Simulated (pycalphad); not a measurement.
Al-Li-Cu at 377 °C

Source of the numbers: pycalphad with the COST 507 light-alloy database (1999); pressure 1 atm. The data set is of 1999 and partly superseded. Amounts are mole fractions of atoms.

Problem. What is the equilibrium state of Al-3.337Li-9.611Cu (at.%)?

Solution. FCC_A1 0.709 (1.4 Li, 0.42 Cu at.%); ALCULI_TB 0.291 (8.0 Li, 32.0 Cu at.%).

Problem. What is the equilibrium state of Al-9.611Li-4.905Cu (at.%)?

Solution. FCC_A1 0.759 (3.9 Li, 0.20 Cu at.%); ALCULI_T1 0.150 (25.0 Li, 25.0 Cu at.%); ALCULI_T2 0.090 (32.0 Li, 11.0 Cu at.%).

Problem. What is the equilibrium state of Al-22.16Li-28.43Cu (at.%)?

Solution. ALCULI_T1 0.886 (25.0 Li, 25.0 Cu at.%); ALCU_ZETA 0.109 (no Li, 55.0 Cu at.%); ALCU_DELTA 0.004 (no Li, 60.0 Cu at.%).

Problem. What is the equilibrium state of Al-9.611Li-15.88Cu (at.%)?

Solution. FCC_A1 0.454 (2.1 Li, 0.38 Cu at.%); ALCULI_TB 0.295 (8.0 Li, 32.0 Cu at.%); ALCULI_T1 0.251 (25.0 Li, 25.0 Cu at.%).

Database names, with the compositions (at.%) that they take in these runs: ALCULI_T2: Al 57 Li 32 Cu 11; ALCULI_T1: Al 50 Li 25 Cu 25; ALCULI_TB: Al 60 Cu 32 Li 8; ALCU_ZETA: Cu 55 Al 45; ALCU_DELTA: Cu 60 Al 40. FCC_A1 is fcc. An entry "none" or "no" means that the model of the phase leaves that element out.
